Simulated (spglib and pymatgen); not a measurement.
**CeGaIr in Pnma**

Space group Pnma (No. 62); a = 6.847 Å, b = 4.360 Å, c = 7.826 Å, α = β = γ = 90.00°

| atom | site | symmetry | x | y | z |
|---|---|---|---|---|---|
| Ce | 4c | .m. | 0.0321 | 0.2500 | 0.1893 |
| Ga | 4c | .m. | 0.1487 | 0.2500 | 0.5672 |
| Ir | 4c | .m. | 0.2395 | 0.7500 | 0.3899 |

Expand the sites to the full conventional cell.

12 atoms, in fractional coordinates:

| atom | x | y | z |
|---|---|---|---|
| Ce | 0.0321 | 0.2500 | 0.1893 |
| Ce | 0.4679 | 0.7500 | 0.6893 |
| Ce | 0.5321 | 0.2500 | 0.3107 |
| Ce | 0.9679 | 0.7500 | 0.8107 |
| Ga | 0.1487 | 0.2500 | 0.5672 |
| Ga | 0.3513 | 0.7500 | 0.0672 |
| Ga | 0.6487 | 0.2500 | 0.9328 |
| Ga | 0.8513 | 0.7500 | 0.4328 |
| Ir | 0.2395 | 0.7500 | 0.3899 |
| Ir | 0.2605 | 0.2500 | 0.8899 |
| Ir | 0.7395 | 0.7500 | 0.1101 |
| Ir | 0.7605 | 0.2500 | 0.6101 |

Coordinates from mp-1213791 of the Materials Project (computed, not measured). By spglib and pymatgen, symprec 0.01 Å.
